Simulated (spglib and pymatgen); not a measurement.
Space group C2 (No. 5); a = 12.3793 Å, b = 7.9299 Å, c = 7.5152 Å, α = γ = 90.00°, β = 90.49°

```csv
atom,site,symmetry,x,y,z
Li,4c,1,0.1962,0.1299,0.6218
Li,2a,2,0.0000,0.3336,0.0000
Li,2a,2,0.0000,0.7198,0.0000
Ge,4c,1,0.1528,0.4955,0.7073
Ge,4c,1,0.2629,0.3424,0.0483
Ge,4c,1,0.0983,0.0187,0.2402
Ge,4c,1,0.0955,0.4206,0.3317
Ge,2b,2,0.5000,0.2677,0.5000
O,4c,1,0.1114,0.3276,0.5436
O,4c,1,0.3277,0.8190,0.1303
O,4c,1,0.3016,0.1440,0.1213
O,4c,1,0.4844,0.4085,0.3204
O,4c,1,0.4918,0.0331,0.2160
O,4c,1,0.0676,0.2291,0.1997
O,4c,1,0.1122,0.9164,0.0334
O,4c,1,0.3828,0.1386,0.5057
O,4c,1,0.2943,0.4933,0.6106
O,4c,1,0.2212,0.4711,0.2279
```

Q: Treat the ions as point charges Li +1, Ge +4, O -2: what are the Madelung potentials and the lattice sum per formula unit?

A: Ewald energy -1369.11 eV per Li4Ge9O20 (-132099 kJ/mol). Potentials: Li (4c) -17.68 V, Li (2a at 0.000, 0.334, 0.000) -17.11 V, Li (2a at 0.000, 0.720, 0.000) -16.71 V, Ge (4c at 0.153, 0.496, 0.707) -44.47 V, Ge (4c at 0.263, 0.342, 0.048) -44.59 V, Ge (4c at 0.098, 0.019, 0.240) -44.14 V, Ge (4c at 0.095, 0.421, 0.332) -43.04 V, Ge (2b) -42.54 V, O (4c at 0.111, 0.328, 0.544) 27.05 V, O (4c at 0.328, 0.819, 0.130) 25.65 V, O (4c at 0.302, 0.144, 0.121) 27.97 V, O (4c at 0.484, 0.409, 0.320) 26.99 V, O (4c at 0.492, 0.033, 0.216) 26.76 V, O (4c at 0.068, 0.229, 0.200) 27.88 V, O (4c at 0.112, 0.916, 0.033) 26.83 V, O (4c at 0.383, 0.139, 0.506) 28.84 V, O (4c at 0.294, 0.493, 0.611) 27.02 V, O (4c at 0.221, 0.471, 0.228) 27.25 V (zero of potential: the cell average). This is the point-charge term alone, without repulsion, polarisation or covalency.

The structure is the DFT-relaxed one (GGA, GGA+U or r2SCAN) of Materials Project entry mp-28016. By spglib and pymatgen, symprec 0.01 Å.
